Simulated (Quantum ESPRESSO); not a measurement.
# AlCrO4: parallel moments in the primitive cell

Wanted: the size of the moments of AlCrO4 in the parallel state.

Program: Quantum ESPRESSO 7.5. Level of theory: PBE; plane waves with GBRV 1.5 PBE potentials, no spin-orbit coupling. Results are calculated unless marked as measured.

Report form: the programs' logs are mostly left out.

**1. The starting structure**

The structure is orthorhombic, space group Cmmm (No. 65). Conventional cell: a = 6.241 Å, b = 6.391 Å, c = 2.903 Å, α = 90.00°, β = 90.00°, γ = 90.00°. Nearest to Al lie 6 O at 1.90 to 1.93 Å. Nearest to Cr lie 6 O at 1.89 to 1.92 Å. Nearest to O lie 2 Cr at 1.92 Å and 1 Al at 1.93 Å. Nearest to O lie 1 Cr at 1.89 Å and 2 Al at 1.90 Å. Farther neighbours and most contacts between anions are not listed.

The cell comes from Materials Project 2023-11-01, a database of computed structures, and need not be the stable phase.

**2. Run 1 (ferro +)**

The signs are those of the starting moments on the seeded atoms, the atoms that are given a moment.

Input file pw.in:

```
&CONTROL
  calculation = 'scf'
  prefix = 'pwscf'
  outdir = './tmp'
  pseudo_dir = './pseudo'
  disk_io = 'nowf'
/
&SYSTEM
  ibrav = 0
  celldm(1) = 8
  nat = 6
  ntyp = 3
  ecutwfc = 40
  ecutrho = 280
  nbnd = 32
  occupations = 'smearing'
  smearing = 'fd'
  degauss = 0.00367493
  nspin = 2
  starting_magnetization(1) = 0
  starting_magnetization(2) = 0.2143
  starting_magnetization(3) = 0
/
&ELECTRONS
  conv_thr = 1.2d-08
  electron_maxstep = 150
  mixing_beta = 0.3
/
ATOMIC_SPECIES
Al     26.9815 al_pbe_v1.uspp.F.UPF
Cr     51.9961 cr_pbe_v1.5.uspp.F.UPF
O      15.9990 o_pbe_v1.2.uspp.F.UPF
CELL_PARAMETERS alat
   0.7371691693494   -0.7548862966308    0.0000000000000
   0.7371691693494    0.7548862966308    0.0000000000000
   0.0000000000000    0.0000000000000    0.6858357040370
ATOMIC_POSITIONS crystal
Al      0.0000000000    0.0000000000    0.0000000000
Cr      0.5000000000    0.5000000000    0.5000000000
O       0.3024560000    0.6975440000    0.0000000000
O       0.8026320000    0.8026320000    0.5000000000
O       0.6975440000    0.3024560000    0.0000000000
O       0.1973680000    0.1973680000    0.5000000000
K_POINTS automatic
8 8 8 0 0 0
```

Started as:

```console
$ OMP_NUM_THREADS=1 mpirun -n 2 pw.x -nk 2 -in pw.in > pw.out
```

It took 81 s on 2 MPI ranks of Intel Xeon Platinum 8488C (Sapphire Rapids), shared host; peak memory 0.45 GiB; 2.7 min of CPU time.

Spin moment in the atom's sphere by atom:

| atom | spin moment in the atom's sphere (μB) |
| --- | --- |
| Al1 | 0.01 |
| Cr2 | 1.15 |
| O3 | -0.08 |
| O4 | -0.10 |
| O5 | -0.08 |
| O6 | -0.10 |

This step gave:

| Property | Result |
| --- | --- |
| smearing term TS | 0.01764 eV |
| magnetization | 1.003 μB |
| absolute magnetization | 1.852 μB |
| final state | ferromagnetic |

Spin density in the ac plane of the conventional cell at fractional y = 0.000, with atoms of Al and Cr and O within 0.2 Å of it.

Ten even steps from '0' (-0.1 e/Å³) to '9' (2.2 e/Å³), each cell a mean:
```
00000000000000000
00000001110000000
00000002741000000
00000002841000000
00000002951000000
00000001421000000
00000000100000000
00000000000000000
```
Columns run along a (6.2 Å), rows up along c (2.9 Å), edges of the conventional cell, whose origin can differ from the input's. Atoms in or near the plane, at fractional coordinates: Al at (0.00, 0.00), Cr at (0.50, 0.50), O at (0.80, 0.50), O at (0.20, 0.50).

Valence density in the ac plane of the conventional cell at fractional y = 0.000, with atoms of Al and Cr and O within 0.2 Å of it. It is the smooth field of the valence electrons, not physical close to the nuclei.

Values in e/Å³, 5 rows by 16 columns, each cell a mean:
```
 0  0  0  0  0  0  0  0  0  0  0  0  0  0  0  0
 0  1  2  3  2  1  1  6  7  2  1  1  3  3  1  0
 0  1  5  6  4  1  3 12 10  6  1  2  6  6  2  0
 0  1  1  2  1  0  1  3  4  1  0  1  2  2  1  0
 0  0  0  0  0  0  0  0  0  0  0  0  0  0  0  0
```
Columns run along a (6.2 Å), rows up along c (2.9 Å), edges of the conventional cell, whose origin can differ from the input's. Atoms in or near the plane, at fractional coordinates: Al at (0.00, 0.00), Cr at (0.50, 0.50), O at (0.80, 0.50), O at (0.20, 0.50).

**3. Start 2: no spin polarisation**

pw.in, as its differences from that of step 2:

```diff
@@ -14,3 +14,3 @@
   ecutrho = 280
-  nbnd = 32
+  nbnd = 30
   occupations = 'smearing'
@@ -18,6 +18,2 @@
   degauss = 0.00367493
-  nspin = 2
-  starting_magnetization(1) = 0
-  starting_magnetization(2) = 0.2143
-  starting_magnetization(3) = 0
 /
```

Run time: 36 s. Hardware: 2 MPI ranks; peak memory 0.27 GiB; 72 s of CPU time.

Numbers from this step:

```yaml
smearing_term_ts: 0.05468 eV
final_state: non-magnetic (no spin polarisation)
```

**4. An input with a fault**

One input was spoiled on purpose, to see how the program answers.

Input file pw.in:

```
&CONTROL
  calculation = 'scf'
  prefix = 'pwscf'
  outdir = './tmp'
  pseudo_dir = './pseudo'
  disk_io = 'nowf'
/
&SYSTEM
  ibrav = 0
  nat = 6
  ntyp = 3
  ecutwfc = 40
  ecutrho = 280
  nbnd = 32
  occupations = 'smearing'
  smearing = 'fd'
  degauss = 0.00367493
  nspin = 2
  starting_magnetization(1) = 0
  starting_magnetization(2) = 0.2143
  starting_magnetization(3) = 0
/
&ELECTRONS
  conv_thr = 1.2d-08
  electron_maxstep = 75
  mixing_beta = 0.3
/
ATOMIC_SPECIES
Al     26.9815 al_pbe_v1.uspp.F.UPF
Cr     51.9961 cr_pbe_v1.5.uspp.F.UPF
O      15.9990 o_pbe_v1.2.uspp.F.UPF
CELL_PARAMETERS angstrom
   3.1207450000   -3.1957490000    0.0000000000
   3.1207450000    3.1957490000    0.0000000000
   0.0000000000    0.0000000000    2.9034290000
ATOMIC_POSITIONS crystal
Al      0.0000000000    0.0000000000    0.0000000000
Cr      0.5000000000    0.5000000000    0.5000000000
O       0.3024560000    0.6975440000    0.0000000000
O       0.8026320000    0.8026320000    0.5000000000
O       0.6975440000    0.3024560000    0.0000000000
O       0.1973680000    0.1973680000    0.5000000000
K_POINTS automatic
0 8 8 0 0 0
```

Elapsed: 0.61 s, on 2 MPI ranks; peak memory 0.06 GiB.

The run ended with an error.

The program's message: “card_kpoints (1): invalid values for nk1, nk2, nk3”

The fault put into the input: a mesh with a zero.

**5. The states side by side**

An order is kept where moments of 0.15 μB or more survive with the typed signs; meshes match where a doubled cell samples the same k points as the first cell.

Orders:

| start | final state | typed order kept | energy over the lowest (meV a seeded atom) | largest site moment (μB) | net moment (μB a cell of the first run) | mesh matched | CPU time (s) |
| --- | --- | --- | --- | --- | --- | --- | --- |
| ferro + | ferromagnetic | yes | 0 | 1.155 | 1.003 | yes | 162 |
| no spin polarisation | non-magnetic | - | 325.5 | 0 | 0 | yes | 71.57 |

**6. The lowest state again, with its states saved**

pw.in, as its differences from that of step 4:

```diff
@@ -5,3 +5,3 @@
   pseudo_dir = './pseudo'
-  disk_io = 'nowf'
+  disk_io = 'low'
 /
@@ -9,2 +9,3 @@
   ibrav = 0
+  celldm(1) = 8
   nat = 6
@@ -13,3 +14,3 @@
   ecutrho = 280
-  nbnd = 32
+  nbnd = 36
   occupations = 'smearing'
@@ -24,3 +25,3 @@
   conv_thr = 1.2d-08
-  electron_maxstep = 75
+  electron_maxstep = 150
   mixing_beta = 0.3
@@ -31,6 +32,6 @@
 O      15.9990 o_pbe_v1.2.uspp.F.UPF
-CELL_PARAMETERS angstrom
-   3.1207450000   -3.1957490000    0.0000000000
-   3.1207450000    3.1957490000    0.0000000000
-   0.0000000000    0.0000000000    2.9034290000
+CELL_PARAMETERS alat
+   0.7371691693494   -0.7548862966308    0.0000000000000
+   0.7371691693494    0.7548862966308    0.0000000000000
+   0.0000000000000    0.0000000000000    0.6858357040370
 ATOMIC_POSITIONS crystal
@@ -43,2 +44,2 @@
 K_POINTS automatic
-0 8 8 0 0 0
+8 8 8 0 0 0
```

The job ended after 90 s (2 MPI ranks; peak memory 0.44 GiB).

This step gave:

```
smearing term TS       : 0.01764 eV
magnetization          : 1.003 μB
absolute magnetization : 1.853 μB
final state            : ferromagnetic
largest moment         : 1.155 μB
```

**7. Another way to count moments**

projwfc.x projects the saved states on orthogonalised atomic orbitals of the pseudopotential files.

The job ended after 2.6 s (2 MPI ranks; peak memory 0.15 GiB).

```csv
atom,moment in the sphere (μB),Löwdin moment (μB),Löwdin charge (e)
Al1,0.005,0.018,1.800
Cr2,1.155,1.430,12.411
O3,-0.083,-0.104,6.624
O4,-0.100,-0.123,6.675
O5,-0.083,-0.104,6.624
O6,-0.100,-0.123,6.675
```

**8. What came out**

```yaml
state_found: ferromagnetic (from ferro +)
largest_site_moment: 1.15 μB
state_without_moments: 326 meV a seeded atom higher
```

What this shows: The largest moment reads 1.15 μB in the sphere and 1.43 μB by Löwdin projection; a site moment hangs on how space is shared out. No opposed start was run, so this says nothing of the order that the crystal takes. No Hubbard term acts here. In such compounds local and semilocal functionals without one often delocalise the d electrons, and can shrink or lose moments and miss the size, sign and order of the couplings. The smearing term is large for its width, so states at the Fermi level are partly filled: at this level the cell is a metal or has a gap of a few widths at most.

[Logs and program files are shortened in this print: banners, set-up blocks, solver, clock and traceback lines can be left out without a mark of their own.]

[Logs are printed without paths, hosts, clocks, repeated set-up lines and the standing remarks that a program may print on its own settings, such as how far it seeks lower states.]

[Hosts, paths, dates, database ids (printed as entryN), source tags and the programs' standing remarks are cut or masked in the printed files.]

[Where a cell is said to come from a database of computed structures, the database is the Materials Project.]
